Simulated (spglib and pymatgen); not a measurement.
Space group P6₃/mcm (No. 193); a = b = 9.755 Å, c = 7.134 Å, α = β = 90.00°, γ = 120.00°

```json
[
 {"atom": "La", "site": "6g", "symmetry": "m2m", "x": "0.2524", "y": "0.2524", "z": "0.2500"},
 {"atom": "La", "site": "4d", "symmetry": "3.2", "x": "0.3333", "y": "0.6667", "z": "0.0000"},
 {"atom": "Cu", "site": "2b", "symmetry": "-3.m", "x": "0.0000", "y": "0.0000", "z": "0.0000"},
 {"atom": "Pb", "site": "6g", "symmetry": "m2m", "x": "0.6057", "y": "0.6057", "z": "0.2500"}
]
```

Question: Do the factor-group analysis of the Γ-point phonons.

Answer: Point group 6/mmm, 18 atoms in the primitive cell, 54 modes. Γ = 2A1g + 3A2g + B1g + 2B2g + 3E1g + 5E2g + 4A2u + 4B1u + 2B2u + 6E1u + 4E2u. Acoustic: A2u + E1u. IR active: 3A2u + 5E1u. Raman active: 2A1g + 3E1g + 5E2g. Silent: 3A2g + B1g + 2B2g + 4B1u + 2B2u + 4E2u. (Labels as in phonopy's character tables, standard setting.)

The structure is the DFT-relaxed one (GGA, GGA+U or r2SCAN) of Materials Project entry mp-1188578. Worked out with spglib and pymatgen to 0.01 Å.
